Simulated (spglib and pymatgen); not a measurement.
Film: MgHOF, Pnma (No. 62), a = 10.2186 Å, b = 3.1273 Å, c = 4.7257 Å, α = β = γ = 90.00°.

Substrate: SrTiO3, Pm-3m (No. 221), a = b = c = 3.9127 Å, α = β = γ = 90.00°; face (111).

Question: Find a small coincidence cell for low-index faces of MgHOF on SrTiO3 (111), and its misfit.

Answer: Several could match; the one computed here: lattice matching after Zur and McGill, cells up to 250 Å², about 3 % in length and 1 % in angle, strain as put on the film; geometry alone, chemistry at the interface ignored.

```tsv
film face	film meshes	substrate meshes	area (Å²)	side 1 (Å)	side 2 (Å)	angle (°)	strain 1 (%)	strain 2 (%)
(100)	14	8	212.1	9.58	22.13	90.0	+1.4	+1.1
(010)	none	–	–	–	–	–	–	–
(001)	none	–	–	–	–	–	–	–
(110)	none	–	–	–	–	–	–	–
```

SrTiO3: Coordinates from mp-5229 of the Materials Project (computed, not measured).

Coordinates from mp-1189172 of the Materials Project (computed, not measured). Analysis: spglib and pymatgen, 0.01 Å.
